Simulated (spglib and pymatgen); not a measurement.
## PrSiPd: one structure

An unreduced description of a crystal follows.

```
PrSiPd
1.0
    5.22151     5.88711    12.14909
   -1.34993     3.79709    -8.98357
   -1.31431    13.55432    -1.34988
Pd Pr Si
8 8 8
Direct
  0.11915   0.00412   0.42424
  0.54340   0.71928   0.61676
  0.84790   0.52378   0.97402
  0.49021   0.17506   0.94848
  0.76146   0.65540   0.39870
  0.91903   0.10388   0.62436
  0.69033   0.07530   0.74836
  0.06596   0.45990   0.75596
  0.61664   0.03780   0.01665
  0.12848   0.78115   0.99219
  0.99272   0.14138   0.35607
  0.21640   0.36907   0.64501
  0.39296   0.81011   0.72771
  0.48088   0.39803   0.38053
  0.34414   0.99280   0.28915
  0.26522   0.18638   0.08357
  0.92978   0.35576   0.41915
  0.96172   0.88770   0.67143
  0.97924   0.89581   0.08923
  0.89344   0.31001   0.02017
  0.63012   0.28337   0.28349
  0.67958   0.82342   0.95357
  0.71592   0.86917   0.35255
  0.64764   0.29148   0.70129
```

### Question
What is the symmetry of this crystal? Give space group, standard cell and sites.

### Answer
Monoclinic, point group 2/m, Pearson symbol mP24; the primitive cell holds 24 atoms. Sites, in one of the equivalent choices of origin:

Space group P2₁/c (No. 14); a = 10.899 Å, b = 5.889 Å, c = 7.891 Å, α = γ = 90.00°, β = 92.07°

| atom | site | symmetry | x | y | z |
|---|---|---|---|---|---|
| Pr | 4e | 1 | 0.6296 | 0.3678 | 0.3264 |
| Pr | 4e | 1 | 0.1422 | 0.3638 | 0.0335 |
| Si | 4e | 1 | 0.4226 | 0.3683 | 0.0345 |
| Si | 4e | 1 | 0.8579 | 0.1411 | 0.1261 |
| Pd | 4e | 1 | 0.0524 | 0.8999 | 0.1621 |
| Pd | 4e | 1 | 0.3309 | 0.3910 | 0.3214 |

The structure is the DFT-relaxed one (GGA, GGA+U or r2SCAN) of Materials Project entry mp-29565. By spglib and pymatgen, symprec 0.01 Å.
